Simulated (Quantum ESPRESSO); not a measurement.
**Input and output of a self-consistent single point for Rb (Im-3m, 1 atom in the cell) (Quantum ESPRESSO)**

Method: LDA (PW92), PseudoDojo standard norm-conserving (LDA) pseudopotentials (plane waves; Quantum ESPRESSO).

The input file:

```fortran
&control
  calculation = 'scf'
  prefix = 'scf'
  outdir = './tmp'
  pseudo_dir = './'
  tprnfor = .true.
  tstress = .true.
/
&system
  ibrav = 3
  A = 5.666950000
  nat = 1
  ntyp = 1
  ecutwfc = 45
  occupations = 'smearing'
  smearing = 'fd'
  degauss = 0.0073499
/
&electrons
  conv_thr = 1.0d-8
/
ATOMIC_SPECIES
Rb    85.4678  Rb.upf
ATOMIC_POSITIONS crystal
Rb    0.000000000    0.000000000    0.000000000
K_POINTS automatic
7 7 7  0 0 0
```

Output (repeated stretches shortened):

```
     G-vector sticks info
     --------------------
     sticks:   dense  smooth     PW     G-vecs:    dense   smooth      PW
     Sum        1151    1151    337                25003    25003    3925

     bravais-lattice index     =            3
     lattice parameter (alat)  =      10.7090  a.u.
     unit-cell volume          =     614.0656 (a.u.)^3
     number of atoms/cell      =            1
     number of atomic types    =            1
     number of electrons       =         9.00
     number of Kohn-Sham states=            9
     kinetic-energy cutoff     =      45.0000  Ry
     charge density cutoff     =     180.0000  Ry
     scf convergence threshold =      1.0E-08
     mixing beta               =       0.7000
     number of iterations used =            8  plain     mixing
     Exchange-correlation= SLA  PW   NOGX NOGC
                           (   1   4   0   0   0   0   0)

     crystal axes: (cart. coord. in units of alat)
               a(1) = (   0.500000   0.500000   0.500000 )
               a(2) = (  -0.500000   0.500000   0.500000 )
               a(3) = (  -0.500000  -0.500000   0.500000 )

     reciprocal axes: (cart. coord. in units 2 pi/alat)
               b(1) = (  1.000000  0.000000  1.000000 )
               b(2) = ( -1.000000  1.000000  0.000000 )
               b(3) = (  0.000000 -1.000000  1.000000 )

     ./Rb.upf
     Pseudo is Norm-conserving + core correction, Zval =  9.0
     Using radial grid of 2226 points,  6 beta functions with:

     atomic species   valence    mass     pseudopotential
     Rb                9.00    85.46780     Rb( 1.00)

     48 Sym. Ops., with inversion, found

   Cartesian axes

     site n.     atom                  positions (alat units)
         1        Rb     tau(   1) = (   0.0000000   0.0000000   0.0000000  )

     number of k points=    20  Fermi-Dirac smearing, width (Ry)=  0.0073
                       cart. coord. in units 2pi/alat
        k(    1) = (   0.0000000   0.0000000   0.0000000), wk =   0.0058309
        k(    2) = (   0.0000000  -0.1428571   0.1428571), wk =   0.0699708
        k(    3) = (   0.0000000  -0.2857143   0.2857143), wk =   0.0699708
   [... 17 lines left out ...]

     Dense  grid:    25003 G-vectors     FFT dimensions: (  40,  40,  40)

     Initial potential from superposition of free atoms

     starting charge       8.9799, renormalised to       9.0000

     Self-consistent Calculation

     iteration #  1     ecut=    45.00 Ry     beta= 0.70
     Davidson diagonalization with overlap
     ethr =  1.00E-02,  avg # of iterations =  7.0

     Threshold (ethr) on eigenvalues was too large:
     Diagonalizing with lowered threshold

     Davidson diagonalization with overlap
     c_bands:  1 eigenvalues not converged
     ethr =  1.30E-05,  avg # of iterations = 10.8

     total energy              =     -54.21576923 Ry
     estimated scf accuracy    <       0.00112385 Ry

     iteration #  2     ecut=    45.00 Ry     beta= 0.70
     Davidson diagonalization with overlap
     ethr =  1.25E-05,  avg # of iterations =  2.0

     total energy              =     -54.21598180 Ry
     estimated scf accuracy    <       0.00007618 Ry

     iteration #  3     ecut=    45.00 Ry     beta= 0.70
     Davidson diagonalization with overlap
     ethr =  8.46E-07,  avg # of iterations =  2.2

     total energy              =     -54.21598926 Ry
     estimated scf accuracy    <       0.00000495 Ry

     iteration #  4     ecut=    45.00 Ry     beta= 0.70
     Davidson diagonalization with overlap
     ethr =  5.50E-08,  avg # of iterations =  1.9

     total energy              =     -54.21598962 Ry
     estimated scf accuracy    <       0.00000004 Ry

     iteration #  5     ecut=    45.00 Ry     beta= 0.70
     Davidson diagonalization with overlap
     ethr =  4.37E-10,  avg # of iterations =  3.8

     End of self-consistent calculation

          k = 0.0000 0.0000 0.0000 (  3103 PWs)   bands (ev):

   -27.1153 -11.1485 -11.1485 -11.1485  -0.2247   5.3485   5.3485   5.3485
     6.3198

          k = 0.0000-0.1429 0.1429 (  3126 PWs)   bands (ev):

   -27.1145 -11.1675 -11.1548 -11.1485   0.0159   4.9604   5.0675   5.5697
     6.0547

   [... 18 blocks of this kind left out ...]

     the Fermi energy is     1.7525 ev

!    total energy              =     -54.21598965 Ry
     estimated scf accuracy    <          3.2E-09 Ry
     smearing contrib. (-TS)   =      -0.00211412 Ry
     internal energy E=F+TS    =     -54.21387553 Ry

     The total energy is F=E-TS. E is the sum of the following terms:
     one-electron contribution =     -26.98515065 Ry
     hartree contribution      =      14.23188991 Ry
     xc contribution           =     -13.93438777 Ry
     ewald contribution        =     -27.52622703 Ry

     convergence has been achieved in   5 iterations

     Forces acting on atoms (cartesian axes, Ry/au):

     atom    1 type  1   force =     0.00000000    0.00000000    0.00000000

     Total force =     0.000000     Total SCF correction =     0.000000

          total   stress  (Ry/bohr**3)                   (kbar)     P=       -4.26
  -0.00002896   0.00000000  -0.00000000           -4.26        0.00       -0.00
   0.00000000  -0.00002896   0.00000000            0.00       -4.26        0.00
  -0.00000000   0.00000000  -0.00002896           -0.00        0.00       -4.26

   JOB DONE.
```

The run converged in 5 iterations.

The starting cell has typed, rounded lattice constants, without a prior relaxation at this level. Its lattice was rescaled by up to half a per cent.
